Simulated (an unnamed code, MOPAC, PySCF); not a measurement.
Two conformers of C3H5NO (SMILES N#CCCO), B3LYP-D3(BJ)/def2-TZVP minima.
Conformer 1 (charge 0, multiplicity 1):
```
atom    x (Å)    y (Å)    z (Å)
----  -------  -------  -------
N      2.1597   1.3143   0.4626
C      1.4767   0.4267   0.2010
C      0.5419  -0.6448  -0.1204
C     -0.9090  -0.2044   0.1370
O     -1.2929   0.8852  -0.6737
H      0.7821  -1.5234   0.4836
H      0.6623  -0.9139  -1.1716
H     -1.0411   0.0176   1.2012
H     -1.5718  -1.0293  -0.1233
H     -0.8080   1.6720  -0.3965
```
Conformer 2 (charge 0, multiplicity 1):
```xyz
10

N      2.2092    -1.5910     0.1661
C      1.5248    -0.6692     0.2199
C      0.6616     0.5064     0.2569
C     -0.7106     0.2495    -0.3593
O     -1.3995    -0.6550     0.4860
H      1.1582     1.3201    -0.2768
H      0.5347     0.8204     1.2953
H     -0.5917    -0.1545    -1.3694
H     -1.2407     1.2064    -0.4300
H     -2.1460    -1.0331     0.0114
```

No zero-point or thermal terms.

Frozen-core correlation. Rows in 3-21G carry no dispersion term and start afresh at each structure. The state reached by PM7 isn't checked; PM7 holds dispersion and hydrogen-bond terms.

Programs: the unnamed code with Gaussian orbitals; MOPAC for PM7 (differences of heats of formation); PySCF for 3-21G rows, the dispersion terms. Each number belongs to the level named beside it.

```csv
level,electronic energy of conformer 2 less that of conformer 1 (kcal/mol)
PM7,2.20
BLYP-D3(BJ)/def2-TZVPP,1.71
BLYP-D4/def2-TZVPP,1.55
B3LYP/3-21G,1.91
PBE0-D3(BJ)/def2-TZVPP,1.67
B2PLYP/def2-TZVPP,1.37
B2PLYP-D4/def2-TZVPP,1.42
MP2/cc-pVTZ,(withheld)
SCS-MP2/cc-pVTZ,1.34
```

### Question
Fill in the missing entries.

### Answer

- MP2/cc-pVTZ, electronic energy of conformer 2 less that of conformer 1 (kcal/mol): 1.50
